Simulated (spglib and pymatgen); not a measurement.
Ho$_{5}$Mg$_{24}$ structure problem

```
CELL_PARAMETERS angstrom
     -5.59614     5.59614     5.59614
      5.59614    -5.59614     5.59614
      5.59614     5.59614    -5.59614
ATOMIC_POSITIONS crystal
  Ho 0.00000 0.00000 0.00000
  Ho 0.62874 0.62874 0.62874
  Ho 0.37126 0.00000 0.00000
  Ho 0.00000 0.00000 0.37126
  Ho 0.00000 0.37126 0.00000
  Mg 0.39198 0.71386 0.39198
  Mg 0.28614 0.67812 0.67812
  Mg 0.32188 0.00000 0.60802
  Mg 0.00000 0.60802 0.32188
  Mg 0.60802 0.00000 0.32188
  Mg 0.71386 0.39198 0.39198
  Mg 0.67812 0.28614 0.67812
  Mg 0.00000 0.32188 0.60802
  Mg 0.39198 0.39198 0.71386
  Mg 0.60802 0.32188 0.00000
  Mg 0.32188 0.60802 0.00000
  Mg 0.67812 0.67812 0.28614
  Mg 0.37208 0.18094 0.37208
  Mg 0.81906 0.19114 0.19114
  Mg 0.80886 0.00000 0.62792
  Mg 0.00000 0.62792 0.80886
  Mg 0.62792 0.00000 0.80886
  Mg 0.18094 0.37208 0.37208
  Mg 0.19114 0.81906 0.19114
  Mg 0.00000 0.80886 0.62792
  Mg 0.37208 0.37208 0.18094
  Mg 0.62792 0.80886 0.00000
  Mg 0.80886 0.62792 0.00000
  Mg 0.19114 0.19114 0.81906
```

Q: Write the same structure as an XYZ file.

A: 
```xyz
29
Lattice="-5.5961 5.5961 5.5961 5.5961 -5.5961 5.5961 5.5961 5.5961 -5.5961" Properties=species:S:1:pos:R:3 pbc="T T T"
Ho     0.0000     0.0000     0.0000
Ho     3.5185     3.5185     3.5185
Ho    -2.0776     2.0776     2.0776
Ho     2.0776     2.0776    -2.0776
Ho     2.0776    -2.0776     2.0776
Mg     3.9949     0.3923     3.9949
Mg     5.9884     1.6013     1.6013
Mg     1.6013     5.2039    -1.6013
Mg     5.2039    -1.6013     1.6013
Mg    -1.6013     5.2039     1.6013
Mg     0.3923     3.9949     3.9949
Mg     1.6013     5.9884     1.6013
Mg     5.2039     1.6013    -1.6013
Mg     3.9949     3.9949     0.3923
Mg    -1.6013     1.6013     5.2039
Mg     1.6013    -1.6013     5.2039
Mg     1.6013     1.6013     5.9884
Mg     1.0126     3.1519     1.0126
Mg    -2.4443     4.5836     4.5836
Mg     4.5836     2.4443     6.6087
Mg     2.4443     6.6087     4.5836
Mg     6.6087     2.4443     4.5836
Mg     3.1519     1.0126     1.0126
Mg     4.5836    -2.4443     4.5836
Mg     2.4443     4.5836     6.6087
Mg     1.0126     1.0126     3.1519
Mg     6.6087     4.5836     2.4443
Mg     4.5836     6.6087     2.4443
Mg     4.5836     4.5836    -2.4443
```

Structure: Materials Project mp-1192487, relaxed with DFT. (spglib and pymatgen; tolerance 0.01 Å.)
